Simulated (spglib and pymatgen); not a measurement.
Simulated powder pattern, Co Kα, λ = 1.79026 Å (kinematic, ideal powder, no thermal factors, no anomalous dispersion; the 14 strongest lines at most, above 1 %, up to 2θ = 90°):

| 2θ (°) | I/Imax (%) |
|---|---|
| 31.58 | 32 |
| 32.03 | 36 |
| 35.84 | 98 |
| 40.05 | 77 |
| 40.42 | 100 |
| 49.14 | 81 |
| 55.68 | 34 |
| 59.59 | 23 |
| 59.85 | 20 |
| 65.18 | 38 |
| 72.03 | 27 |
| 76.42 | 20 |
| 83.15 | 21 |
| 85.99 | 26 |

Problem. Pick the candidate that matches the pattern.
A. LaSi3Os, I4mm (No. 107), a = b = 4.2859 Å, c = 9.9799 Å, α = β = γ = 90.00°
B. La(SiPt)2, P4/nmm, origin choice 1 (No. 129), a = b = 4.3059 Å, c = 9.8688 Å, α = β = γ = 90.00°
C. LaSiPt, I4₁md (No. 109), a = b = 4.2697 Å, c = 14.6113 Å, α = β = γ = 90.00°
D. Eu(SiPt)2, I4/mmm (No. 139), a = b = 4.2396 Å, c = 9.9676 Å, α = β = γ = 90.00°

Solution. B, La(SiPt)2, P4/nmm, origin choice 1 (No. 129), a = b = 4.3059 Å, c = 9.8688 Å, α = β = γ = 90.00°

Other candidates: Eu(SiPt)2, DFT-relaxed, Materials Project mp-1076931; LaSi3Os, DFT-relaxed, Materials Project mp-1069882; LaSiPt, DFT-relaxed, Materials Project mp-1206485.

Coordinates from mp-1080606 of the Materials Project (computed, not measured). By spglib and pymatgen, symprec 0.01 Å.
